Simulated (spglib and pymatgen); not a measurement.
```cif
data_Mn2Na2O14P4
_chemical_formula_sum 'Na2 Mn2 P4 O14'
_space_group_name_H-M_alt 'P-1'
_space_group_IT_number 2
_space_group_name_Hall '-P 1'
_cell_length_a 6.41817
_cell_length_b 6.65435
_cell_length_c 6.78383
_cell_angle_alpha 87.705
_cell_angle_beta 82.384
_cell_angle_gamma 66.297
loop_
_atom_site_label
_atom_site_type_symbol
_atom_site_symmetry_multiplicity
_atom_site_Wyckoff_symbol
_atom_site_fract_x
_atom_site_fract_y
_atom_site_fract_z
_atom_site_occupancy
Na1 Na 2 i 0.28190 0.17900 0.86360 1
Mn1 Mn 2 i 0.90160 0.21850 0.34730 1
P1 P 2 i 0.21870 0.76380 0.12880 1
P2 P 2 i 0.35050 0.34960 0.38000 1
O1 O 2 i 0.24710 0.47000 0.58400 1
O2 O 2 i 0.20630 0.23440 0.31800 1
O3 O 2 i 0.36410 0.52510 0.21820 1
O4 O 2 i 0.38530 0.86130 0.05640 1
O5 O 2 i 0.04450 0.88990 0.31650 1
O6 O 2 i 0.91300 0.27510 0.02730 1
O7 O 2 i 0.60090 0.18560 0.38460 1
```

Task: How many optical modes are there at Γ, of which symmetry, and which show in IR and Raman spectra?

Result: Point group -1, 22 atoms in the primitive cell, 66 modes. Γ = 33Ag + 33Au. Acoustic: 3Au. IR active: 30Au. Raman active: 33Ag. Silent: none. (Labels as in phonopy's character tables, standard setting.)

Coordinates from mp-1192230 of the Materials Project (computed, not measured). (spglib and pymatgen; tolerance 0.01 Å.)
